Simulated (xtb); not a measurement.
xtb input (GFN2-xTB):

```bash
xtb mol.xyz --gfn 2 --ohess tight --chrg -1 --uhf 1
```
mol.xyz:
```
3

Pb     0.08797461    -0.00218029     0.85998522
F      0.82109063     1.43584959    -0.43551737
F     -0.85375542    -1.39373454    -0.40728640
```

Output:

```
           -------------------------------------------------
          |                Calculation Setup                |
           -------------------------------------------------

           -------------------------------------------------
          |                 G F N 2 - x T B                 |
           -------------------------------------------------

        Reference                      10.1021/acs.jctc.8b01176
      * Hamiltonian:
        H0-scaling (s, p, d)           1.850000    2.230000    2.230000
        zeta-weighting                 0.500000
      * Dispersion:
        s8                             2.700000
        a1                             0.520000
        a2                             5.000000
        s9                             5.000000
      * Repulsion:
        kExp                           1.500000    1.000000
        rExp                           1.000000
      * Coulomb:
        alpha                          2.000000
        third order                    shell-resolved
        anisotropic                    true
        a3                             3.000000
        a5                             4.000000
        cn-shift                       1.200000
        cn-exp                         4.000000
        max-rad                        5.000000

          ...................................................
          :                      SETUP                      :
          :.................................................:
          :  # basis functions                  12          :
          :  # atomic orbitals                  12          :
          :  # shells                            6          :
          :  # electrons                        19          :
          :  max. iterations                   250          :
          :  Hamiltonian                  GFN2-xTB          :
          :  restarted?                      false          :
          :  GBSA solvation                  false          :
          :  PC potential                    false          :
          :  electronic temp.          300.0000000     K    :
          :  accuracy                    1.0000000          :
          :  -> integral cutoff          0.2500000E+02      :
          :  -> integral neglect         0.1000000E-07      :
          :  -> SCF convergence          0.1000000E-05 Eh   :
          :  -> wf. convergence          0.1000000E-03 e    :
          :  Broyden damping             0.4000000          :
          :  net charge                         -1          :
          :  unpaired electrons                  1          :
          ...................................................

 iter      E             dE          RMSdq      gap      omega  full diag
   1    -11.9866600 -0.119867E+02  0.221E+01    3.55       0.0  T
   2    -11.9883021 -0.164210E-02  0.124E+01    3.61       1.0  T
   3    -11.9885226 -0.220556E-03  0.663E-01    3.65       1.0  T
   4    -11.9885471 -0.244513E-04  0.169E-01    3.65       1.0  T
   5    -11.9885474 -0.338895E-06  0.292E-02    3.65       2.0  T
   6    -11.9885475 -0.137956E-06  0.312E-03    3.65      18.5  T
[...]
 ---------------------------------------------------------------------------

Topologies differ in total number of bonds
Writing topology from bond orders to xtbtopo.mol

molecular dipole:
                 x           y           z       tot (Debye)
 q only:        0.075      -0.071       1.478
   full:        0.091      -0.078       1.691       4.310
molecular quadrupole (traceless):
                xx          xy          yy          xz          yz          zz
 q only:        2.255     -13.530     -12.621       0.254       0.340      10.367
Molecule has the following symmetry elements: (C2) 2*(sigma)
It seems to be the C2v point group
  q+dip:        2.223     -14.267     -13.466       0.310       0.349      11.243
   full:        0.127     -12.442     -13.569       0.686       0.142      13.441

           -------------------------------------------------
          |                Geometry Summary                 |
           -------------------------------------------------

      molecular mass/u    :      245.2137144
   center of mass at/Å    :        0.0609949      -0.0045971       0.5827421
  moments of inertia/u·Å² :        0.4108859E+02   0.1604271E+03   0.2015157E+03
rotational constants/cm⁻¹ :        0.4102753E+00   0.1050797E+00   0.8365418E-01

           -------------------------------------------------
          |               Frequency Printout                |
           -------------------------------------------------
 projected vibrational frequencies (cm⁻¹)
eigval :       -0.00    -0.00    -0.00     0.00     0.00     0.00
eigval :       82.77   251.73   276.55
 reduced masses (amu)
   1: 24.79   2: 40.84   3:188.03   4:158.80   5:175.04   6: 38.77   7: 39.07   8: 42.22
   9: 28.09
 IR intensities (km·mol⁻¹)
   1:  6.34   2: 10.24   3:  1.75   4:  6.63   5:  4.51   6: 45.25   7: 33.20   8:104.01
   9: 26.48
 Raman intensities (Ä⁴*amu⁻¹)
   1:  0.00   2:  0.00   3:  0.00   4:  0.00   5:  0.00   6:  0.00   7:  0.00   8:  0.00
   9:  0.00
 output can be read by thermo (or use thermo option).
 writing <g98.out> molden fake output.
 recommended (thermochemical) frequency scaling factor: 1.0
           -------------------------------------------------
          |             Thermodynamic Functions             |
           -------------------------------------------------

c2v symmetry found (for desy threshold:  0.10E+00) used in thermo

          ...................................................
          :                      SETUP                      :
          :.................................................:
          :  # frequencies                           3      :
          :  # imaginary freq.                       0      :
          :  linear?                             false      :
          :  only rotor calc.                    false      :
          :  symmetry                              c2v      :
          :  rotational number                       2      :
          :  scaling factor                  1.0000000      :
          :  rotor cutoff                   50.0000000 cm⁻¹ :
          :  imag. cutoff                  -20.0000000 cm⁻¹ :
          :.................................................:

    mode    ω/cm⁻¹     T·S(HO)/kcal·mol⁻¹    T·S(FR)/kcal·mol⁻¹   T·S(vib)
   ------------------------------------------------------------------------
       1     82.77    -1.14017 ( 88.25%)    -0.90679 ( 11.75%)    -1.11274
       2    251.73    -0.51235 ( 99.84%)    -0.57758 (  0.16%)    -0.51245
       3    276.55    -0.46359 ( 99.89%)    -0.54973 (  0.11%)    -0.46369
   ------------------------------------------------------------------------

   temp. (K)  partition function   enthalpy   heat capacity  entropy
                                   cal/mol     cal/K/mol   cal/K/mol   J/K/mol
 298.15  VIB   5.86                 1068.361      5.322      7.006
         ROT  0.440E+05              888.752      2.981     24.230
         INT  0.258E+06             1957.113      8.303     31.236
         TR   0.372E+28             1481.254      4.968     42.372
         TOT                        3438.3669    13.2712    73.6083   307.9771

       T/K    H(0)-H(T)+PV         H(T)/Eh          T*S/Eh         G(T)/Eh
   ------------------------------------------------------------------------
    298.15    0.547939E-02    0.687146E-02    0.349737E-01   -0.281022E-01
   ------------------------------------------------------------------------

         :::::::::::::::::::::::::::::::::::::::::::::::::::::
         ::                  THERMODYNAMIC                  ::
         :::::::::::::::::::::::::::::::::::::::::::::::::::::
         :: total free energy         -12.033903094538 Eh   ::
Note: The following floating-point exceptions are signalling: IEEE_UNDERFLOW_FLAG IEEE_DENORMAL
normal termination of xtb
         ::.................................................::
         :: total energy              -12.005800880006 Eh   ::
         :: zero point energy           0.001392072242 Eh   ::
         :: G(RRHO) w/o ZPVE           -0.029494286774 Eh   ::
         :: G(RRHO) contrib.           -0.028102214532 Eh   ::
         :::::::::::::::::::::::::::::::::::::::::::::::::::::

optimized geometry written to: xtbopt.xyz

           -------------------------------------------------
          | TOTAL ENERGY              -12.005800880006 Eh   |
          | TOTAL ENTHALPY            -11.998929421392 Eh   |
          | TOTAL FREE ENERGY         -12.033903094538 Eh   |
          | GRADIENT NORM               0.000019552560 Eh/α |
          | HOMO-LUMO GAP               1.439915865093 eV   |
           -------------------------------------------------

------------------------------------------------------------------------
------------------------------------------------------------------------
 total:
 SCF:
 ANC optimizer:
 analytical hessian:
```
